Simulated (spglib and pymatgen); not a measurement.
```cif
data_Cl16Ga4Tl4
_chemical_formula_sum 'Tl4 Ga4 Cl16'
_space_group_name_H-M_alt 'Pnma'
_space_group_IT_number 62
_space_group_name_Hall '-P 2ac 2n'
_cell_length_a 10.72040
_cell_length_b 7.06277
_cell_length_c 9.44867
_cell_angle_alpha 90.000
_cell_angle_beta 90.000
_cell_angle_gamma 90.000
loop_
_atom_site_label
_atom_site_type_symbol
_atom_site_symmetry_multiplicity
_atom_site_Wyckoff_symbol
_atom_site_fract_x
_atom_site_fract_y
_atom_site_fract_z
_atom_site_occupancy
Tl1 Tl 4 c 0.19541 0.75000 0.28990 1
Ga1 Ga 4 c 0.43790 0.25000 0.31387 1
Cl1 Cl 8 d 0.43378 0.00033 0.17656 1
Cl2 Cl 4 c 0.10843 0.25000 0.06149 1
Cl3 Cl 4 c 0.26889 0.25000 0.44257 1
```

Question: Treat the ions as point charges Tl +1, Ga +3, Cl -1: what are the Madelung potentials and the lattice sum per formula unit?

Answer: Ewald energy -60.05 eV per TlGaCl4 (-5794 kJ/mol). Potentials: Tl (4c) -8.18 V, Ga (4c) -23.62 V, Cl (8d) 9.68 V, Cl (4c at 0.108, 0.250, 0.061) 11.45 V, Cl (4c at 0.269, 0.250, 0.443) 10.25 V (zero of potential: the cell average). This is the point-charge term alone, without repulsion, polarisation or covalency.

The structure is the DFT-relaxed one (GGA, GGA+U or r2SCAN) of Materials Project entry mp-570609. (spglib and pymatgen; tolerance 0.01 Å.)
